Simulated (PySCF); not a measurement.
C2HF4, SMILES FC(F)[C](F)F, multiplicity 2.

Coordinates come from a PBE0-D3(BJ)/def2-SVP optimisation. The isomer is the one that the SMILES or the coordinates give; other isomers of the formula were not compared. Other conformers were not sampled.

Computed with ωB97X/def2-TZVP run with PySCF.

Isolated molecule, no solvent.

| Quantity | Result |
|---|---|
| total energy | -476.21496 hartree |
| α spin, highest occupied and lowest empty level | -9.81 and 3.69 eV |
| β spin, highest occupied and lowest empty level | -13.08 and -0.17 eV |
| dipole moment | 1.54 D |
| quadrupole, principal values (traceless, Buckingham form, about the centre of nuclear charge) | -3.13, -0.91, 4.04 D·Å |
| mean static polarisability | 26.5 bohr³ (3.93 Å³) |
| polarisability, principal values | 24.5, 27.1, 28.1 bohr³ |
| ⟨S²⟩ | 0.753 (pure state 0.75) |
